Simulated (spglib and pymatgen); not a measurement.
```cif
data_C9Al6Ti15
_chemical_formula_sum 'Ti15 Al6 C9'
_space_group_name_H-M_alt 'R-3m :H'
_space_group_IT_number 166
_space_group_name_Hall '-R 3 2"'
_cell_length_a 3.07314
_cell_length_b 3.07314
_cell_length_c 48.61882
_cell_angle_alpha 90.000
_cell_angle_beta 90.000
_cell_angle_gamma 120.000
loop_
_atom_site_label
_atom_site_type_symbol
_atom_site_symmetry_multiplicity
_atom_site_Wyckoff_symbol
_atom_site_fract_x
_atom_site_fract_y
_atom_site_fract_z
_atom_site_occupancy
Ti1 Ti 3 b 0.00000 0.00000 0.50000 1
Ti2 Ti 6 c 0.00000 0.00000 0.21520 1
Ti3 Ti 6 c 0.00000 0.00000 0.30986 1
Al1 Al 6 c 0.00000 0.00000 0.40391 1
C1 C 6 c 0.00000 0.00000 0.13998 1
C2 C 3 a 0.00000 0.00000 0.00000 1
```

Question: Compute the powder pattern for Ag Kα radiation (λ = 0.560885 Å).

Answer: Simulated powder pattern, Ag Kα, λ = 0.560885 Å (kinematic, ideal powder, no thermal factors, no anomalous dispersion; the 30 strongest lines at most, above 1 %, up to 2θ = 30°):

| 2θ (°) | I/Imax (%) | hkl |
|---|---|---|
| 3.97 | 45 | (0006) |
| 5.95 | 6.9 | (0009) |
| 12.12 | 16 | (1 0 -1 1) |
| 12.17 | 16 | (0 1 -1 2) |
| 12.39 | 9.7 | (1 0 -1 4) |
| 12.96 | 3.1 | (1 0 -1 7) |
| 13.21 | 1.9 | (0 1 -1 8) |
| 13.80 | 87 | (1 0 -1 10) |
| 13.91 | 38 | (0 0 0 21) |
| 14.13 | 100 | (0 1 -1 11) |
| 14.86 | 12 | (1 0 -1 13) |
| 15.26 | 10 | (0 1 -1 14) |
| 16.55 | 5.9 | (0 1 -1 17) |
| 17.49 | 5.2 | (1 0 -1 19) |
| 17.98 | 9.5 | (0 1 -1 20) |
| 18.99 | 13 | (1 0 -1 22) |
| 19.51 | 6.8 | (0 1 -1 23) |
| 20.58 | 3.2 | (1 0 -1 25) |
| 21.03 | 47 | (1 1 -2 0) |
| 21.41 | 2.2 | (1 1 -2 6) |
| 22.24 | 3.9 | (1 0 -1 28) |
| 23.96 | 15 | (1 0 -1 31) |
| 24.34 | 2.3 | (0 2 -2 1) |
| 24.54 | 16 | (0 1 -1 32) |
| 25.24 | 13 | (0 2 -2 10) |
| 25.31 | 36 | (1 1 -2 21) |
| 25.43 | 15 | (2 0 -2 11) |
| 27.80 | 2.2 | (2 0 -2 20) |
| 28.04 | 5.5 | (0 0 0 42) |
| 28.48 | 3.3 | (0 2 -2 22) |

The structure is the DFT-relaxed one (GGA, GGA+U or r2SCAN) of Materials Project entry mp-1079706. (spglib and pymatgen; tolerance 0.01 Å.)
